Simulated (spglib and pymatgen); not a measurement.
Film: Lu(NiGe)2, I4/mmm (No. 139), a = b = 3.9859 Å, c = 9.6710 Å, α = β = γ = 90.00°.

Substrate: Cu, Fm-3m (No. 225), a = b = c = 3.5774 Å, α = β = γ = 90.00°; face (001).

**Question.** How well do low-index faces of Lu(NiGe)2 match Cu (001)? Give a small common cell within about 3 % in length and 1 % in angle.

**Answer.** This is not unique; one that fits is lattice matching after Zur and McGill, cells up to 250 Å², about 3 % in length and 1 % in angle, strain as put on the film; geometry alone, chemistry at the interface ignored.

```
film face  film meshes  substrate meshes  area (Å²)  side 1 (Å)  side 2 (Å)  angle (°)  strain 1 (%)  strain 2 (%)
---------  -----------  ----------------  ---------  ----------  ----------  ---------  ------------  ------------
(001)                2                 5       32.0        5.66        5.66       90.0          +0.3          +0.3
(100)                4                25      160.0       12.65       12.90       78.7          +0.9          +2.9
(110)                5                21      134.4        5.66       23.86       84.6          +1.1          -2.5
(101)                7                23      147.2        5.66       26.04       87.5          +1.1          -0.2
```

Cu: Coordinates from mp-30 of the Materials Project (computed, not measured).

Coordinates from mp-13399 of the Materials Project (computed, not measured). (spglib and pymatgen; tolerance 0.01 Å.)
